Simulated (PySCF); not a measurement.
Orbital gap (eV) of eight compounds of closed-shell metals: PBE beside ωB97X, computed with PySCF for isolated molecules in the bases named; differences from unrounded values. The eight are the first of their class met in an unordered collection, after screening for sound electronic states; none was chosen by its value. Each molecule has one DFT geometry for both levels.

| molecule | basis | ωB97X | PBE | difference |
|---|---|---|---|---|
| Ga(F)2(Cl)(OH2) (ClF₂GaH₂O), SMILES O.[F][Ga]([F])[Cl] (of its parts, which are bonded in the computed structure), neutral, multiplicity 1 | def2-TZVP | 12.80 | 5.70 | -7.09 |
| Ga(H)2(Et) (C2H7Ga), SMILES C[CH2][GaH2] | def2-TZVPD | 10.30 | 4.11 | -6.20 |
| C3H6AlNO, SMILES O=C=[N][Al]([CH3])[CH3] | def2-TZVP | 11.26 | 4.91 | -6.35 |
| Al(Cl)2(SMe) (CH3AlCl2S), SMILES [S]([Al]([Cl])[Cl])C | def2-TZVP | 10.90 | 4.53 | -6.37 |
| CHAlF4O, SMILES [Al]([C](F)(F)F)([F])[OH] | def2-TZVP | 12.89 | 5.99 | -6.90 |
| Al(Me)(OMe)(SH) (C2H7AlOS), SMILES C[O][Al]([CH3])[SH] | def2-TZVP | 11.66 | 5.32 | -6.33 |
| GaH₃O₂Se, SMILES [Ga]([SeH])([OH])[OH] | def2-TZVP | 10.65 | 4.30 | -6.35 |
| Al(AsH2)(H)(OMe) (CH₆AlAsO), SMILES C[O][AlH][AsH2] | def2-TZVP | 10.28 | 4.40 | -5.88 |

PBE lies below ωB97X in 8 and above it in 0 of the eight; the mean signed difference is -6.43 and the largest -7.09 eV.
